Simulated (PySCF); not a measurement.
Gas-phase reaction: 2 MoO2(OH)2 + 2 O2 + MoOF4 = 3 MoO3 + 4 HOF

Computed with PySCF and rigid-rotor harmonic-oscillator thermochemistry at 1 bar. S°(298 K) at PBE0/def2-TZVP differs from the NASA 1993 table for MoO3 (+7 J/mol/K); whether the harmonic model or the table's entry is off was not settled. † marks an energy on the PBE0/def2-TZVP geometry and frequencies; other levels use their own. MP2 and CCSD(T) freeze the core. Open shells (unrestricted): O2 (multiplicity 3); the rest are closed-shell singlets. Mo: scalar-relativistic def2 core potential, no spin-orbit coupling. No R ln 2 is added for the mirror-image form of MoO2(OH)2. MP2 isn't extrapolated to the basis-set limit; its ΔH°(298 K) is 1660.0 kJ in def2-SVP and 1598.8 kJ in def2-TZVPP. CCSD(T) isn't extrapolated to the basis-set limit; its ΔH°(298 K) is 1706.6 kJ in def2-SVP and 1676.7 kJ in def2-TZVPP. The harmonic model lacks anharmonicity and excited electronic states, which grow with temperature; levels with a mode under 35 cm⁻¹ are left out. Strong static correlation: MoO3. Soft modes under 120 cm⁻¹ make the harmonic entropy rough for MoOF4. Warning, large T1 diagnostic: MoO2(OH)2, MoO3, MoOF4 (CCSD(T)/def2-TZVPP†).

```tsv
level	ΔE electronic, kJ	ΔH°(298 K), kJ	ΔS°(298 K), J/K	ΔG°(1000 K), kJ
CCSD(T)/def2-TZVPP†	1682	1677	349	1353
M06-2X/def2-TZVP†	1779	1774	349	1450
MP2/def2-SVP†	1665	1660	349	1336
MP2/def2-TZVPP†	1604	1599	349	1275
PBE/def2-TZVP†	1662	1657	349	1333
PBE0/def2-QZVP†	1780	1775	349	1451
PBE0/def2-SVP†	1833	1829	349	1505
PBE0/def2-TZVP	1760	1755	349	1431
r2SCAN/def2-TZVP†	1803	1798	349	1474
LDA/def2-TZVP†	1777	1772	349	1448
```
ΔH° is lowest at MP2/def2-TZVPP† and highest at PBE0/def2-SVP†. No reference value is set beside these.
